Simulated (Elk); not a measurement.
Elk run on Re (P-3m1, 2 atoms in the cell): self-consistent single point.

Computed with Elk 10.2.4 with PBE, all-electron FP-LAPW, Elk's shipped species files, default APW+lo basis.

```yaml
crystal:
  lattice:
    - [1.37310, -2.37828, 0.00000]
    - [1.37310, 2.37828, 0.00000]
    - [0.00000, 0.00000, 4.43770]
  atoms:
    - { symbol: Re, position: [0.33333, 0.66667, 0.26127] }
    - { symbol: Re, position: [0.66667, 0.33333, 0.75000] }
```

Reference input (self-consistent single point, DFT, PBE, all-electron FP-LAPW, Elk's shipped species files, default APW+lo basis): xctype = 20; rgkmax = 7; stype = 3; swidth = 0.00367493 Ha; ngridk = 5 5 3; rmtscf = 0.85. This run's input differs from it in these lines:

```diff
@@ -8,2 +8,5 @@
   7.0
+
+gmaxvr
+  5.9
```

Log, with long lists cut:

```
│ Self-consistent loop started │
│ Loop number : 1 │
 total energy                :     -33428.4880220
│ Loop number : 2 │
 total energy                :     -33429.0641987
RMS change in Kohn-Sham potential (target) :   0.2219981000     (  0.1000000000E-05)
Absolute change in total energy (target)   :   0.5761766695     (  0.1000000000E-03)
│ Loop number : 3 │
 total energy                :     -33430.5789792
RMS change in Kohn-Sham potential (target) :   0.2031187148     (  0.1000000000E-05)
Absolute change in total energy (target)   :    1.658824729     (  0.1000000000E-03)
│ Loop number : 4 │
   [... lines left out ...]
Absolute change in total energy (target)   :    909.1277010     (  0.1000000000E-03)
│ Loop number : 198 │
 total energy                :     -33983.3494524
RMS change in Kohn-Sham potential (target) :    6.081930998     (  0.1000000000E-05)
Absolute change in total energy (target)   :    555.7763229     (  0.1000000000E-03)
│ Loop number : 199 │
 total energy                :     -33637.8682712
RMS change in Kohn-Sham potential (target) :    2.554026582     (  0.1000000000E-05)
Absolute change in total energy (target)   :    484.4252620     (  0.1000000000E-03)
│ Loop number : 200 │
Reached self-consistent loops maximum

Energies :
 Fermi                       :      1.96917575814
 total energy                :     -33414.0817899

Density of states at Fermi energy :    42.44582445
 (states/Hartree/unit cell)

Estimated indirect band gap :   0.2167788184E-02
 from k-point      1 to k-point      1
Estimated direct band gap   :   0.2167788184E-02
 at k-point      1

Charges :
 core                        :    92.00000000
 valence                     :    58.00000000
 interstitial                :    3.498036671
 muffin-tins (core leakage)
  species :    1 (Re)
   atom    1                 :    73.25098166     (  0.9289082286E-06)
   atom    2                 :    73.25098166     (  0.9289082286E-06)
 total in muffin-tins        :    146.5019633
 total calculated charge     :    149.9937897
 total charge                :    150.0000000
 error                       :   0.6210265428E-02

│ Self-consistent loop stopped │
```

The run ended unconverged after 200 iterations. 

The starting cell has typed, rounded lattice constants, without a prior relaxation at this level. Its lattice was rescaled by up to half a per cent. One atom was moved a little off its site on purpose. Spin-orbit coupling is off. Values depend on the basis (sphere radii, cutoffs, local orbitals), which need not be converged.

Cost on one core of a shared machine: roughly 50 s.
